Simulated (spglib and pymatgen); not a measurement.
Space group P-1 (No. 2); a = 4.9911 Å, b = 7.3160 Å, c = 8.0441 Å, α = 66.27°, β = 86.84°, γ = 76.79°

```
atom  site  symmetry       x       y       z
----  ----  --------  ------  ------  ------
Tb      2i         1  0.0465  0.7695  0.4516
Cu      1a        -1  0.0000  0.0000  0.0000
Ge      2i         1  0.4602  0.1695  0.2235
Ge      2i         1  0.5813  0.6161  0.2032
O       2i         1  0.2272  0.0669  0.3874
O       2i         1  0.2081  0.4235  0.6133
O       2i         1  0.5810  0.3439  0.2924
O       2i         1  0.2671  0.3128  0.0119
O       2i         1  0.2567  0.7766  0.1922
O       2i         1  0.2474  0.0049  0.7976
```

Which lines does a powder of this crystal give with neutron radiation (λ = 1.5401 Å)?

Simulated powder pattern, neutron, λ = 1.5401 Å (kinematic, ideal powder, no thermal factors, coherent scattering alone; the 30 strongest lines at most, above 1 %, up to 2θ = 90°):

```
2θ (°)  d (Å)  I/Imax (%)                hkl
------  -----  ----------  -----------------
21.48   4.131          16           (-1 0 1)
25.10   3.544          51           (-1 1 1)
25.19   3.532          17           (1 -1 0)
27.50   3.240         100              (121)
29.83   2.992          52           (-1 0 2)
31.07   2.875          48              (102)
38.33   2.346          24              (131)
39.16   2.298          24     (-1 1 3)+(132)
39.45   2.281          30           (1 -1 2)
46.49   1.951          15           (-1 3 1)
48.69   1.868          33              (223)
51.31   1.779          21              (042)
51.99   1.757          54           (-2 1 3)
53.20   1.720          19           (2 2 -2)
56.45   1.628          18           (2 -2 1)
56.76   1.620          26              (242)
59.42   1.554          15              (125)
61.66   1.503          15           (-3 1 1)
62.66   1.481          30           (3 1 -2)
63.11   1.471          30              (005)
64.13   1.450          17           (1 -4 0)
65.95   1.415          27              (313)
68.04   1.376          23           (1 2 -4)
69.17   1.357          19           (-3 1 3)
72.26   1.306          19              (126)
72.29   1.306          17              (340)
75.45   1.259          17              (055)
76.43   1.245          16              (410)
85.60   1.133          15           (4 3 -1)
86.87   1.120          21  (2 -3 3)+(3 -3 1)
```

Structure: Materials Project mp-10966, relaxed with DFT. Analysis: spglib and pymatgen, 0.01 Å.
